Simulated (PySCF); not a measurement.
Gas-phase reaction: Ge₂O₂ + 2 COS ⇌ 2 GeS + 2 CO₂

Energies from PySCF, thermal terms from the rigid-rotor harmonic-oscillator model, ideal gas at 1 bar. † marks an energy on the PBE0/def2-TZVP geometry and frequencies. CCSD(T) freezes the core. All species are closed-shell singlets. B3LYP is the form with VWN-RPA correlation. Ge: all electrons, no relativistic terms. Ge₂O₂: computed as isolated molecules; such fragments, hydroxides, amides, oligomers or adducts are transient or little studied in the gas. CCSD(T) isn't extrapolated to the basis-set limit; its ΔH°(298 K) is -86.4 kJ in def2-SVP and 1.4 kJ in def2-TZVPP. The harmonic model lacks anharmonicity and excited electronic states, which grow with temperature; levels with a mode under 35 cm⁻¹ are left out. Warning, large T1 diagnostic: COS, GeS (CCSD(T)/def2-SVP†).

ΔH° and ΔS° at 298 K: B3LYP/def2-TZVP† -20 kJ, 138 J/K; CCSD(T)/def2-SVP† -86 kJ, 138 J/K; CCSD(T)/def2-TZVPP† 1 kJ, 138 J/K.

Problem. With the heat capacities included, give log10 K (1 bar) at 1000, 1200, 1800, 2000, 2500 K from B3LYP/def2-TZVP†, CCSD(T)/def2-SVP†, CCSD(T)/def2-TZVPP†.

Solution. 
```
T (K)  B3LYP/def2-TZVP†  CCSD(T)/def2-SVP†  CCSD(T)/def2-TZVPP†
-----  ----------------  -----------------  -------------------
1000                8.0               11.4                  6.9
1200                7.7               10.6                  6.8
1800                7.3                9.2                  6.6
2000                7.1                8.9                  6.6
2500                6.9                8.3                  6.5
```
